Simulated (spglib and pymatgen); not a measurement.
```
CELL_PARAMETERS angstrom
      9.34957    -1.72961     0.00000
      9.34957     1.72961     0.00000
     -2.16135     0.00000     9.16178
ATOMIC_POSITIONS crystal
  Nb 0.00000 0.00000 0.00000
  Nb 0.36020 0.36020 0.00190
  Nb 0.63980 0.63980 0.99810
  Nb 0.28740 0.28740 0.63040
  Nb 0.71260 0.71260 0.36960
  Sn 0.50000 0.50000 0.50000
  Se 0.56980 0.56980 0.19990
  Se 0.43020 0.43020 0.80010
  Se 0.08340 0.08340 0.80430
  Se 0.91660 0.91660 0.19570
  Se 0.14990 0.14990 0.50790
  Se 0.85010 0.85010 0.49210
  Se 0.24060 0.24060 0.15750
  Se 0.75940 0.75940 0.84250
```

Give the reciprocal lattice vectors (with 2π) and the volume of the Brillouin zone.

rows in 1/Å:
```
 0.3360  -1.8164   0.0793
 0.3360   1.8164   0.0793
 0.0000   0.0000   0.6858
```

Zone volume 0.8371 Å⁻³.

Reduce the Γ-centred 14×14×6 Monkhorst–Pack mesh by symmetry and time reversal: how many points are left?

324 of 1176.

Coordinates from mp-1104829 of the Materials Project (computed, not measured). (spglib and pymatgen; tolerance 0.01 Å.)
